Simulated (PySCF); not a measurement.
Gas-phase reaction: 2 CHCl2 + 3 C4H10 (n-butane) → C2Cl4 + 4 C3H8

Energies from PySCF, thermal terms from the rigid-rotor harmonic-oscillator model, ideal gas at 1 bar. † marks an energy on the PBE0/def2-TZVP geometry and frequencies; other levels use their own. CCSD(T) freezes the core. 6-31G* has spherical d functions here. Open shells (unrestricted): CHCl2 (multiplicity 2); the rest are closed-shell singlets. B3LYP is the form with VWN-RPA correlation. CHCl2: computed as isolated molecules; such fragments, hydroxides, amides, oligomers or adducts are transient or little studied in the gas. CCSD(T) isn't extrapolated to the basis-set limit.

CCSD(T)/def2-SVP† gives ΔH°(298 K) = -238 kJ.

Task: What do LDA/def2-TZVP†, HF/6-31G*, B3LYP/def2-TZVP† give?

Result: LDA/def2-TZVP†: -254 kJ; HF/6-31G*: -118 kJ; B3LYP/def2-TZVP†: -215 kJ. For scale, ΔH°(298 K) is -238 kJ at this level, -233 kJ at ωB97M-V/def2-TZVP†, and runs from -305 to -118 kJ over the 18 levels computed.
